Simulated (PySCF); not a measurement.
Gas-phase reaction: 3 SiH2F + SiHF3 ⇌ 3 SiHF2 + SiH4

Method: PySCF energies plus ideal-gas RRHO corrections (1 bar). † marks an energy on the PBE0/def2-TZVP geometry and frequencies. MP2 and CCSD(T) freeze the core. Open shells (unrestricted): SiH2F (multiplicity 2), SiHF2 (multiplicity 2); the rest are closed-shell singlets. SiH2F, SiHF2: computed as isolated molecules; such fragments, hydroxides, amides, oligomers or adducts are transient or little studied in the gas. MP2 isn't extrapolated to the basis-set limit; its ΔH°(298 K) is 15.3 kJ in def2-SVP and 11.5 kJ in def2-TZVPP. CCSD(T) isn't extrapolated to the basis-set limit; its ΔH°(298 K) is 17.1 kJ in def2-SVP and 14.4 kJ in def2-TZVPP. The harmonic model lacks anharmonicity and excited electronic states, which grow with temperature; levels with a mode under 35 cm⁻¹ are left out.

ΔH° and ΔS° at 298 K: CCSD(T)/def2-SVP† 17 kJ, -7 J/K; M06-2X/def2-TZVP† 10 kJ, -7 J/K; MP2/def2-SVP† 15 kJ, -7 J/K; MP2/def2-TZVPP† 11 kJ, -7 J/K; PBE/def2-TZVP† -2 kJ, -7 J/K; PBE0/def2-SVP† 7 kJ, -7 J/K.

Task: With the heat capacities included, give log10 K (1 bar) at 600, 800, 1000, 1400, 2500 K from CCSD(T)/def2-SVP†, M06-2X/def2-TZVP†, MP2/def2-SVP†, MP2/def2-TZVPP†, PBE/def2-TZVP†, PBE0/def2-SVP†.

Result: 
```
T (K)  CCSD(T)/def2-SVP†  M06-2X/def2-TZVP†  MP2/def2-SVP†  MP2/def2-TZVPP†  PBE/def2-TZVP†  PBE0/def2-SVP†
-----  -----------------  -----------------  -------------  ---------------  --------------  --------------
600                 -1.9               -1.2           -1.7             -1.4            -0.2            -1.0
800                 -1.5               -1.0           -1.4             -1.1            -0.2            -0.8
1000                -1.3               -0.9           -1.2             -1.0            -0.2            -0.7
1400                -1.0               -0.7           -0.9             -0.8            -0.3            -0.6
2500                -0.7               -0.6           -0.7             -0.6            -0.3            -0.5
```
